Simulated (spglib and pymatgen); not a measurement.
```cif
data_Co4Dy8Ge8
_chemical_formula_sum 'Dy8 Co4 Ge8'
_space_group_name_H-M_alt 'C2/m'
_space_group_IT_number 12
_space_group_name_Hall '-C 2y'
_cell_length_a 10.43933
_cell_length_b 4.22886
_cell_length_c 10.13292
_cell_angle_alpha 90.000
_cell_angle_beta 117.828
_cell_angle_gamma 90.000
loop_
_atom_site_label
_atom_site_type_symbol
_atom_site_symmetry_multiplicity
_atom_site_Wyckoff_symbol
_atom_site_fract_x
_atom_site_fract_y
_atom_site_fract_z
_atom_site_occupancy
Dy1 Dy 4 i 0.18477 0.00000 0.11041 1
Dy2 Dy 4 i 0.00458 0.00000 0.33317 1
Co1 Co 4 i 0.27170 0.00000 0.64364 1
Ge1 Ge 4 i 0.48660 0.00000 0.12609 1
Ge2 Ge 4 i 0.34433 0.00000 0.43444 1
```

Task: Decompose the zone-centre vibrations into irreducible representations and say which are IR or Raman active.

Result: Point group 2/m, 10 atoms in the primitive cell, 30 modes. Γ = 10Ag + 5Bg + 5Au + 10Bu. Acoustic: Au + 2Bu. IR active: 4Au + 8Bu. Raman active: 10Ag + 5Bg. Silent: none. (Labels as in phonopy's character tables, standard setting.)

Coordinates from mp-1101087 of the Materials Project (computed, not measured). (spglib and pymatgen; tolerance 0.01 Å.)
